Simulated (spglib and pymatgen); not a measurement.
Dy₅CuPb₃: one structure

Space group P6₃/mcm (No. 193); a = b = 9.123 Å, c = 6.682 Å, α = β = 90.00°, γ = 120.00°

| atom | site | symmetry | x | y | z |
|---|---|---|---|---|---|
| Dy | 6g | m2m | 0.2513 | 0.2513 | 0.7500 |
| Dy | 4d | 3.2 | 0.3333 | 0.6667 | 0.0000 |
| Cu | 2b | -3.m | 0.0000 | 0.0000 | 0.0000 |
| Pb | 6g | m2m | 0.3899 | 0.3899 | 0.2500 |

Problem. List the strongest reflections for Cu Kα radiation (λ = 1.54184 Å).

Solution. Simulated powder pattern, Cu Kα, λ = 1.54184 Å (kinematic, ideal powder, no thermal factors, no anomalous dispersion; the 30 strongest lines at most, above 1 %, up to 2θ = 90°):

| 2θ (°) | d (Å) | I/Imax (%) | hkl |
|---|---|---|---|
| 23.62 | 3.767 | 6.1 | (1 1 -2 1) |
| 26.68 | 3.341 | 21 | (0002) |
| 29.92 | 2.986 | 14 | (2 1 -3 0) |
| 32.85 | 2.726 | 96 | (2 1 -3 1) |
| 33.24 | 2.695 | 100 | (1 1 -2 2) |
| 34.04 | 2.634 | 63 | (3 0 -3 0) |
| 35.18 | 2.551 | 5.5 | (2 0 -2 2) |
| 41.85 | 2.158 | 7.8 | (2 2 -4 1) |
| 43.46 | 2.082 | 21 | (3 1 -4 1) |
| 48.32 | 1.884 | 23 | (2 2 -4 2) |
| 51.16 | 1.785 | 28 | (2 1 -3 3) |
| 52.30 | 1.749 | 11 | (3 2 -5 1) |
| 53.12 | 1.724 | 5.8 | (4 1 -5 0) |
| 53.93 | 1.700 | 5.9 | (4 0 -4 2) |
| 54.97 | 1.670 | 13 | (0004) |
| 58.40 | 1.580 | 6.2 | (5 0 -5 0) |
| 59.15 | 1.562 | 8.7 | (3 1 -4 3) |
| 60.42 | 1.532 | 8.0 | (4 1 -5 2) |
| 62.17 | 1.493 | 6.5 | (4 2 -6 0) |
| 62.66 | 1.483 | 5.9 | (3 3 -6 1) |
| 63.88 | 1.457 | 9.6 | (4 2 -6 1) |
| 65.33 | 1.428 | 15 | (5 0 -5 2) |
| 66.26 | 1.411 | 19 | (3 0 -3 4) |
| 66.51 | 1.406 | 5.3 | (3 2 -5 3) |
| 67.48 | 1.388 | 7.2 | (5 1 -6 1) |
| 76.87 | 1.240 | 5.8 | (4 2 -6 3) |
| 78.40 | 1.220 | 8.2 | (2 1 -3 5) |
| 80.21 | 1.197 | 4.5 | (5 1 -6 3) |
| 84.38 | 1.148 | 4.5 | (5 0 -5 4) |
| 87.66 | 1.113 | 5.4 | (4 2 -6 4) |

Structure: Materials Project mp-1213290, relaxed with DFT. By spglib and pymatgen, symprec 0.01 Å.
